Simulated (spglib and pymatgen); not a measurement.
ZnPPd5: one structure

```cif
data_PPd5Zn
_chemical_formula_sum 'Zn1 P1 Pd5'
_space_group_name_H-M_alt 'P4/mmm'
_space_group_IT_number 123
_space_group_name_Hall '-P 4 2'
_cell_length_a 3.89126
_cell_length_b 3.89126
_cell_length_c 6.82870
_cell_angle_alpha 90.000
_cell_angle_beta 90.000
_cell_angle_gamma 90.000
loop_
_atom_site_label
_atom_site_type_symbol
_atom_site_symmetry_multiplicity
_atom_site_Wyckoff_symbol
_atom_site_fract_x
_atom_site_fract_y
_atom_site_fract_z
_atom_site_occupancy
Zn1 Zn 1 c 0.50000 0.50000 0.00000 1
P1 P 1 b 0.00000 0.00000 0.50000 1
Pd1 Pd 4 i 0.00000 0.50000 0.29245 1
Pd2 Pd 1 a 0.00000 0.00000 0.00000 1
```

Task: Which lines does a powder of this crystal give with Cu Kα1 radiation (λ = 1.54056 Å)?

Result: Simulated powder pattern, Cu Kα1, λ = 1.54056 Å (kinematic, ideal powder, no thermal factors, no anomalous dispersion; the 30 strongest lines at most, above 1 %, up to 2θ = 90°):

```tsv
2θ (°)	I/Imax (%)	hkl
12.95	1.3	(001)
22.83	3.8	(100)
26.08	7.4	(002)
32.51	16	(110)
34.93	2.4	(102)
35.13	35	(111)
39.56	19	(003)
42.14	100	(112)
46.64	45	(200)
52.10	4.0	(113)
53.64	6.1	(004)
54.22	3.6	(202)
62.77	18	(203)
68.10	14	(220)
68.67	1.2	(005)
73.78	9.1	(204)
74.26	1.4	(222)
77.51	2.3	(310)
78.05	14	(115)
79.00	5.9	(311)
81.72	8.3	(223)
83.42	25	(312)
87.12	2.6	(205)
```

Coordinates from mp-1025258 of the Materials Project (computed, not measured). (spglib and pymatgen; tolerance 0.01 Å.)
